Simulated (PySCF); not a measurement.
Method: PBE0-D4/def2-TZVP (PySCF).

```python
import json, numpy as np
from pyscf import gto, dft
from fastk import lowrank_exchange
atoms = """
Cl     1.635305     1.236468    -0.034133
C      0.662258    -0.153691    -0.202222
C     -0.661947    -0.152922    -0.224801
Cl    -1.638322     1.238518    -0.089939
H      1.210332    -1.081946    -0.293999
H     -1.207733    -1.080498    -0.335172
"""
def scf(charge, spin, dm0=None):
    mol = gto.M(atom=atoms, basis='def2-tzvp', ecp={}, charge=charge, spin=spin, verbose=4, max_memory=3780)
    mf = dft.KS(mol, xc='pbe0').density_fit(auxbasis="def2-universal-jkfit")
    mf.disp = 'd4'
    mf.grids.level = 3
    mf.conv_tol = 1e-8
    mf.max_cycle = 60
    mf.kernel(dm0)
    if not mf.converged:
        mf = mf.newton().run(mf.mo_coeff, mf.mo_occ).undo_soscf()
    return mf
mf = scf(0, 0)
lowrank_exchange(mf)  # same exchange matrices as the stock routine, built faster for response steps
e, occ = np.ravel(mf.mo_energy), np.ravel(mf.mo_occ)
ev = 27.211386245988
occupied, empty = np.sort(e[occ > 0]) * ev, np.sort(e[occ == 0]) * ev
print("highest occupied levels (eV):", np.round(occupied[-6:], 3))
print("lowest empty levels (eV):", np.round(empty[:6], 3))
res = dict(converged=bool(mf.converged), energy=mf.e_tot, dispersion=float(mf.get_dispersion()) if mf.do_disp() else 0.0, nlc=bool(mf.do_nlc()), nao=mf.mol.nao, cycles=mf.cycles,
           occupied=occupied[-8:].tolist(), empty=empty[:8].tolist(), dipole=mf.dip_moment().tolist(), s2=float(mf.spin_square()[0]),
           mulliken=mf.mulliken_pop(verbose=3)[1].tolist(), meta_lowdin=mf.mulliken_meta(verbose=3)[1].tolist())
mf.grids = dft.gen_grid.Grids(mf.mol).set(level=1).build()  # coarser grid for the response steps
for singlet, n in ((True, 6), (False, 3)):
    td = mf.TDA(); td.singlet = singlet; td.nstates = n; td.conv_tol = 1e-4; td.kernel(); td.analyze(verbose=3)
    res["singlets" if singlet else "triplets"] = dict(e=(td.e * ev).tolist(), converged=np.ravel(td.converged).tolist(), f=td.oscillator_strength().tolist() if singlet else None)
dm = mf.make_rdm1()
res["vertical"] = []
for charge, spin in [(1, 1)]:
    ion = scf(charge, spin, np.array([dm / 2, dm / 2]) if dm.ndim == 2 else dm.sum(0))
    res["vertical"].append(dict(charge=charge, spin=spin, energy=ion.e_tot, converged=bool(ion.converged), s2=float(ion.spin_square()[0]), homo=float(np.ravel(ion.mo_energy)[np.ravel(ion.mo_occ) > 0].max() * ev)))
json.dump(res, open("result.json", "w"))
```

Output (fastk is a local helper that only speeds up exchange builds; the second block of atomic charges is the meta-Löwdin one):

```
nuclear repulsion = 186.113446834035
number of shells = 56
number of NR pGTOs = 234
number of NR cGTOs = 148
basis = def2-tzvp
ecp = {}

******** <class 'pyscf.df.df_jk.DFRKS'> ********
method = DFRKS
initial guess = minao
damping factor = 0
level_shift factor = 0
DIIS = <class 'pyscf.scf.diis.CDIIS'>
diis_start_cycle = 1
diis_space = 8
diis_damp = 0
SCF conv_tol = 1e-08
SCF conv_tol_grad = None
SCF max_cycles = 60
direct_scf = False
XC library pyscf.dft.libxc version 7.1.2
    S. Lehtola, C. Steigemann, M. J. T. Oliveira, and M. A. L. Marques,  SoftwareX 7, 1–5 (2018)
XC functionals = pbe0
    C. Adamo and V. Barone,  J. Chem. Phys. 110, 6158 (1999)
    M. Ernzerhof and G. E. Scuseria,  J. Chem. Phys. 110, 5029 (1999)
radial grids:
    Treutler-Ahlrichs [JCP 102, 346 (1995); DOI:10.1063/1.469408] (M4) radial grids

becke partition: Becke, JCP 88, 2547 (1988); DOI:10.1063/1.454033
grids dens level: 3
symmetrized grids: False
small_rho_cutoff = 0
Initial guess from minao.
tot grids = 85616
******** <class 'pyscf.df.df.DF'> ********
auxbasis = def2-universal-jkfit
Calc dispersion correction with DFTD4.
Parameters: xc=pbe0, atm=True
init E= -997.935808072904
  HOMO = -0.274482377330436  LUMO = -0.0585431742136137  gap/eV = 5.87601
cycle= 1 E= -997.440176984733  delta_E= 0.496  |g|= 0.211  |ddm|= 2.05
  HOMO = -0.261744280282791  LUMO = -0.0227564707390293  gap/eV = 6.50319
cycle= 2 E= -997.443282225493  delta_E= -0.00311  |g|= 0.181  |ddm|= 0.505
  HOMO = -0.265017817021164  LUMO = -0.0111506084506132  gap/eV = 6.90808
cycle= 3 E= -997.450825330761  delta_E= -0.00754  |g|= 0.0671  |ddm|= 0.294
  HOMO = -0.272579160846188  LUMO = -0.0203314231736584  gap/eV = 6.86401
cycle= 4 E= -997.451847266696  delta_E= -0.00102  |g|= 0.0156  |ddm|= 0.0512
  HOMO = -0.270275698124568  LUMO = -0.0178554135600635  gap/eV = 6.86871
cycle= 5 E= -997.451905270501  delta_E= -5.8e-05  |g|= 0.0027  |ddm|= 0.0124
  HOMO = -0.270464637741647  LUMO = -0.0180236754053453  gap/eV = 6.86927
cycle= 6 E= -997.451906892153  delta_E= -1.62e-06  |g|= 0.00088  |ddm|= 0.00369
  HOMO = -0.270456617558914  LUMO = -0.0180340656438496  gap/eV = 6.86877
cycle= 7 E= -997.451907085221  delta_E= -1.93e-07  |g|= 5.19e-05  |ddm|= 0.000763
  HOMO = -0.270454753106907  LUMO = -0.0180283228128495  gap/eV = 6.86887
cycle= 8 E= -997.451907086093  delta_E= -8.72e-10  |g|= 8e-06  |ddm|= 0.000106
  HOMO = -0.270454899553108  LUMO = -0.0180283679060302  gap/eV = 6.86888
Extra cycle  E= -997.451907086108  delta_E= -1.46e-11  |g|= 5.19e-06  |ddm|= 2.35e-05
converged SCF energy = -997.451907086108
highest occupied levels (eV): [-11.6   -11.365  -9.912  -9.296  -9.011  -7.359]
lowest empty levels (eV): [-0.491  0.616  1.563  1.663  3.651  3.664]
Calc dispersion correction with DFTD4.
Parameters: xc=pbe0, atm=True
Dipole moment(X, Y, Z, Debye):  0.00224, -1.80001, -0.19605
 ** Mulliken atomic charges  **
charge of    0Cl =     -0.05732
charge of    1C =     -0.10291
charge of    2C =     -0.10292
charge of    3Cl =     -0.05734
charge of    4H =      0.16024
charge of    5H =      0.16025
 ** Mulliken atomic charges  **
charge of    0Cl =     -0.01061
charge of    1C =     -0.14197
charge of    2C =     -0.14196
charge of    3Cl =     -0.01062
charge of    4H =      0.15257
charge of    5H =      0.15258
tot grids = 27936

******** <class 'pyscf.tdscf.rks.TDA'> for <class 'pyscf.df.df_jk.DFRKS'> ********
nstates = 6 singlet
deg_eia_thresh = 1.000e-03
wfnsym = None
conv_tol = 0.0001
eigh lindep = 1e-12
eigh level_shift = 0
eigh max_cycle = 100

Excitation energies (eV)
[6.29543658 6.80331472 6.95492445 7.13209325 7.52411163 7.55773878]

** Singlet excitation energies and oscillator strengths **
Excited State   1:      6.29544 eV    196.94 nm  f=0.0000
Excited State   2:      6.80331 eV    182.24 nm  f=0.4161
Excited State   3:      6.95492 eV    178.27 nm  f=0.0001
Excited State   4:      7.13209 eV    173.84 nm  f=0.0000
Excited State   5:      7.52411 eV    164.78 nm  f=0.0020
Excited State   6:      7.55774 eV    164.05 nm  f=0.0000

******** <class 'pyscf.tdscf.rks.TDA'> for <class 'pyscf.df.df_jk.DFRKS'> ********
nstates = 3 triplet
deg_eia_thresh = 1.000e-03
wfnsym = None
conv_tol = 0.0001
eigh lindep = 1e-12
eigh level_shift = 0
eigh max_cycle = 100

Excitation energies (eV)
[3.96001861 5.70739901 6.77128536]

** Triplet excitation energies and oscillator strengths **
Excited State   1:      3.96002 eV    313.09 nm  f=0.0000
Excited State   2:      5.70740 eV    217.23 nm  f=0.0000
Excited State   3:      6.77129 eV    183.10 nm  f=0.0000

nuclear repulsion = 186.113446834035
number of shells = 56
number of NR pGTOs = 234
number of NR cGTOs = 148
basis = def2-tzvp
ecp = {}

******** <class 'pyscf.df.df_jk.DFUKS'> ********
method = DFUKS
initial guess = minao
damping factor = 0
level_shift factor = 0
DIIS = <class 'pyscf.scf.diis.CDIIS'>
diis_start_cycle = 1
diis_space = 8
diis_damp = 0
SCF conv_tol = 1e-08
SCF conv_tol_grad = None
SCF max_cycles = 60
direct_scf = False
number electrons alpha = 24  beta = 23
XC library pyscf.dft.libxc version 7.1.2
    S. Lehtola, C. Steigemann, M. J. T. Oliveira, and M. A. L. Marques,  SoftwareX 7, 1–5 (2018)
XC functionals = pbe0
    C. Adamo and V. Barone,  J. Chem. Phys. 110, 6158 (1999)
    M. Ernzerhof and G. E. Scuseria,  J. Chem. Phys. 110, 5029 (1999)
radial grids:
    Treutler-Ahlrichs [JCP 102, 346 (1995); DOI:10.1063/1.469408] (M4) radial grids

becke partition: Becke, JCP 88, 2547 (1988); DOI:10.1063/1.454033
grids dens level: 3
symmetrized grids: False
small_rho_cutoff = 0
tot grids = 85616
******** <class 'pyscf.df.df.DF'> ********
auxbasis = def2-universal-jkfit
Calc dispersion correction with DFTD4.
Parameters: xc=pbe0, atm=True
init E= -997.451335761471
  alpha nocc = 24  HOMO = -0.270454729504916  LUMO = -0.0180281895419228
  beta  nocc = 23  HOMO = -0.33116139310209  LUMO = -0.270454729504923

WARN: HOMO -0.270454729504916 >= LUMO -0.270454729504923

cycle= 1 E= -997.071273450048  delta_E= 0.38  |g|= 0.209  |ddm|= 0.568
  alpha nocc = 24  HOMO = -0.583098942389001  LUMO = -0.302460369001182
  beta  nocc = 23  HOMO = -0.596923917897101  LUMO = -0.488826634002475
  HOMO = -0.583098942389  LUMO = -0.488826634002  gap/eV = 2.56528
cycle= 2 E= -997.06381886287  delta_E= 0.00745  |g|= 0.265  |ddm|= 0.409
  alpha nocc = 24  HOMO = -0.5442254083164  LUMO = -0.244639087892779
  beta  nocc = 23  HOMO = -0.579690955212646  LUMO = -0.443289951709311
  HOMO = -0.544225408316  LUMO = -0.443289951709  gap/eV = 2.74659
cycle= 3 E= -997.097018875764  delta_E= -0.0332  |g|= 0.0851  |ddm|= 0.194
  alpha nocc = 24  HOMO = -0.537654211025163  LUMO = -0.242961330283723
  beta  nocc = 23  HOMO = -0.563991460178697  LUMO = -0.435444267117084
  HOMO = -0.537654211025  LUMO = -0.435444267117  gap/eV = 2.78127
cycle= 4 E= -997.100399026154  delta_E= -0.00338  |g|= 0.0129  |ddm|= 0.0819
  alpha nocc = 24  HOMO = -0.536294864620537  LUMO = -0.239408129548568
  beta  nocc = 23  HOMO = -0.563459403469685  LUMO = -0.431775662109555
  HOMO = -0.536294864621  LUMO = -0.43177566211  gap/eV = 2.84411
cycle= 5 E= -997.100487069426  delta_E= -8.8e-05  |g|= 0.00414  |ddm|= 0.0131
  alpha nocc = 24  HOMO = -0.536516173745678  LUMO = -0.239369451052568
  beta  nocc = 23  HOMO = -0.56309122494036  LUMO = -0.431363673236028
  HOMO = -0.536516173746  LUMO = -0.431363673236  gap/eV = 2.86135
cycle= 6 E= -997.100496565264  delta_E= -9.5e-06  |g|= 0.00134  |ddm|= 0.0046
  alpha nocc = 24  HOMO = -0.536777869283135  LUMO = -0.239432969690792
  beta  nocc = 23  HOMO = -0.563242292704346  LUMO = -0.431356722616471
  HOMO = -0.536777869283  LUMO = -0.431356722616  gap/eV = 2.86866
cycle= 7 E= -997.100497880032  delta_E= -1.31e-06  |g|= 0.00037  |ddm|= 0.00143
  alpha nocc = 24  HOMO = -0.536825077803137  LUMO = -0.239455644616594
  beta  nocc = 23  HOMO = -0.563243425772521  LUMO = -0.431358651515392
  HOMO = -0.536825077803  LUMO = -0.431358651515  gap/eV = 2.86989
cycle= 8 E= -997.100498008141  delta_E= -1.28e-07  |g|= 0.000126  |ddm|= 0.000566
  alpha nocc = 24  HOMO = -0.536825702138323  LUMO = -0.239448151647586
  beta  nocc = 23  HOMO = -0.563231729074618  LUMO = -0.431354963572005
  HOMO = -0.536825702138  LUMO = -0.431354963572  gap/eV = 2.87000
cycle= 9 E= -997.100498024615  delta_E= -1.65e-08  |g|= 4.6e-05  |ddm|= 0.000168
  alpha nocc = 24  HOMO = -0.536823000279607  LUMO = -0.239443124275045
  beta  nocc = 23  HOMO = -0.563229028670519  LUMO = -0.431354003126629
  HOMO = -0.53682300028  LUMO = -0.431354003127  gap/eV = 2.86996
cycle= 10 E= -997.100498028271  delta_E= -3.66e-09  |g|= 1.47e-05  |ddm|= 0.000115
  alpha nocc = 24  HOMO = -0.536823705053781  LUMO = -0.239444151713613
  beta  nocc = 23  HOMO = -0.563227713639814  LUMO = -0.431355321016671
  HOMO = -0.536823705054  LUMO = -0.431355321017  gap/eV = 2.86994
Extra cycle  E= -997.100498028336  delta_E= -6.48e-11  |g|= 1.67e-05  |ddm|= 2.4e-05
converged SCF energy = -997.100498028336  <S^2> = 0.7540084  2S+1 = 2.0040044
```

Cost: very roughly 70 core-seconds.
